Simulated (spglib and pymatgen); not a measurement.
# Na₃Ca₃AlSb₄: one structure

```
CELL_PARAMETERS angstrom
     10.11289     0.00000     0.00000
     -5.05645     8.75802     0.00000
      0.00000     0.00000     7.60009
ATOMIC_POSITIONS crystal
  Na 0.14487 0.28974 0.04894
  Na 0.85513 0.14487 0.54894
  Na 0.71026 0.85513 0.04894
  Na 0.85513 0.71026 0.54894
  Na 0.14487 0.85513 0.04894
  Na 0.28974 0.14487 0.54894
  Ca 0.52067 0.04135 0.23039
  Ca 0.47933 0.52067 0.73039
  Ca 0.95865 0.47933 0.23039
  Ca 0.47933 0.95865 0.73039
  Ca 0.52067 0.47933 0.23039
  Ca 0.04135 0.52067 0.73039
  Al 0.33333 0.66667 0.35938
  Al 0.66667 0.33333 0.85938
  Sb 0.18766 0.37533 0.46367
  Sb 0.81234 0.18766 0.96367
  Sb 0.62467 0.81234 0.46367
  Sb 0.81234 0.62467 0.96367
  Sb 0.18766 0.81234 0.46367
  Sb 0.37533 0.18766 0.96367
  Sb 0.33333 0.66667 0.99699
  Sb 0.66667 0.33333 0.49699
```

Problem. Give the reciprocal lattice vectors (with 2π) and the volume of the Brillouin zone.

Solution. rows in 1/Å:
```
0.6213  0.3587  0.0000
0.0000  0.7174  0.0000
0.0000  0.0000  0.8267
```

Zone volume 0.3685 Å⁻³.

Problem. Reduce the Γ-centred 4×4×4 Monkhorst–Pack mesh by symmetry and time reversal: how many points are left?

Solution. 12 of 64.

Structure: Materials Project mp-1190339, relaxed with DFT. Worked out with spglib and pymatgen to 0.01 Å.
